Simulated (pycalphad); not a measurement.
Phase fractions of Ti-41.9Ta (at.%)

All values are pycalphad results on the COST 507 light-alloy database (1999) (1 atm), not direct measurements. These are 1990s assessments: newer ones move some temperatures and phases. Amounts are mole fractions of atoms. Kinetics are ignored, which matters at the lower temperatures.

```json
[
 {"T (K)": "2450", "liquid": "1.000", "bcc": "-", "hcp": "-"},
 {"T (K)": "2300", "liquid": "0.305", "bcc": "0.695", "hcp": "-"},
 {"T (K)": "850", "liquid": "-", "bcc": "0.706", "hcp": "0.294"},
 {"T (K)": "700", "liquid": "-", "bcc": "0.505", "hcp": "0.495"},
 {"T (K)": "550", "liquid": "-", "bcc": "0.449", "hcp": "0.551"}
]
```
